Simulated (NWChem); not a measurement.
System meant: C2H4BFN2; SMILES N#CCB(N)F

Here is an NWChem input.

```
start job
memory heap 200 mb stack 900 mb global 1100 mb
geometry units angstroms noautosym nocenter noautoz
  N      0.320955     2.606315     0.000000
  C     -0.309970     1.617960     0.000000
  C     -0.995521     0.336615     0.000000
  B      0.015212    -0.906451     0.000000
  N      1.402566    -0.749885     0.000000
  F     -0.530475    -2.141958     0.000000
  H     -1.661218     0.259438    -0.887280
  H     -1.661218     0.259438     0.887280
  H      1.845873     0.169923     0.000000
  H      2.048579    -1.539266     0.000000
end
basis spherical
  * library 6-31g*
end
dft
  xc m06-l
  iterations 150
end
property
  shielding 9 1 2 3 4 5 6 7 9 10
end
task dft property
```

End of the output:

```
 Vector   25  Occ=0.000000D+00  E= 2.494775D-02
              MO Center=  5.9D-02, -1.4D-01, -1.3D-09, r^2= 3.5D+00
   Bfn.  Coefficient  Atom+Function         Bfn.  Coefficient  Atom+Function
  ----- ------------  ---------------      ----- ------------  ---------------
    51      0.522455   4 B  pz               47      0.518520   4 B  pz
    23     -0.343439   2 C  pz               65     -0.336043   5 N  pz
     9      0.302835   1 N  pz               19     -0.262315   2 C  pz
    61     -0.243052   5 N  pz                5      0.239668   1 N  pz
    75     -0.203931   6 F  pz               79     -0.202824   6 F  pz

 center of mass
 --------------
 x =  -0.01900852 y =  -0.04567394 z =   0.00000000

 moments of inertia (a.u.)
 ------------------
         843.014498882851         -16.534016765978           0.000000000000
         -16.534016765978         222.076429779576           0.000000000000
           0.000000000000           0.000000000000        1053.757425382062

     Multipole analysis of the density
     ---------------------------------

     L   x y z        total         alpha         beta         nuclear
     -   - - -        -----         -----         ----         -------
     0   0 0 0     -0.000000    -22.000000    -22.000000     44.000000

     1   1 0 0      0.064850     -0.067260     -0.067260      0.199370
     1   0 1 0     -1.019952     -0.568667     -0.568667      0.117382
     1   0 0 1     -0.000000     -0.000000     -0.000000      0.000000

     2   2 0 0    -20.245008    -75.600270    -75.600270    130.955533
     2   1 1 0     -3.751544     -1.749360     -1.749360     -0.252824
     2   1 0 1     -0.000000     -0.000000     -0.000000      0.000000
     2   0 2 0    -34.589657   -224.070195   -224.070195    413.550733
     2   0 1 1     -0.000000     -0.000000     -0.000000      0.000000
     2   0 0 2    -24.515138    -15.068946    -15.068946      5.622754

          -----------------------------------------
          Chemical Shielding Tensors (GIAO, in ppm)
          -----------------------------------------

 ------------------------------------------------------------------------
  xm06: d2 not coded                    0
 ------------------------------------------------------------------------
 ------------------------------------------------------------------------
  current input line :
    25: task dft property
 ------------------------------------------------------------------------
 ------------------------------------------------------------------------
 This error has not yet been assigned to a category
 ------------------------------------------------------------------------
 For more information see the NWChem manual at https://nwchemgit.github.io

0: xm06: d2 not coded:Received an Error in Communication
```

Problem. Can this run be used? If not, why, and what is the fix?

Solution. The program stopped with an error. Cause: this functional's second derivatives, which shieldings need, aren't coded here; the fix takes a hybrid GGA instead. This input runs:
```
start job
memory heap 200 mb stack 900 mb global 1100 mb
geometry units angstroms noautosym nocenter noautoz
  N      0.320955     2.606315     0.000000
  C     -0.309970     1.617960     0.000000
  C     -0.995521     0.336615     0.000000
  B      0.015212    -0.906451     0.000000
  N      1.402566    -0.749885     0.000000
  F     -0.530475    -2.141958     0.000000
  H     -1.661218     0.259438    -0.887280
  H     -1.661218     0.259438     0.887280
  H      1.845873     0.169923     0.000000
  H      2.048579    -1.539266     0.000000
end
basis spherical
  N library 6-31g*
  C library 6-31g*
  B library 6-31g*
  F library 6-31g*
  H library 6-31g*
end
dft
  xc pbe0
  iterations 150
end
property
  shielding 9 1 2 3 4 5 6 7 9 10
end
task dft property
```
It converges to -312.56043 Ha (PBE0/6-31G* (spherical d), GIAO).
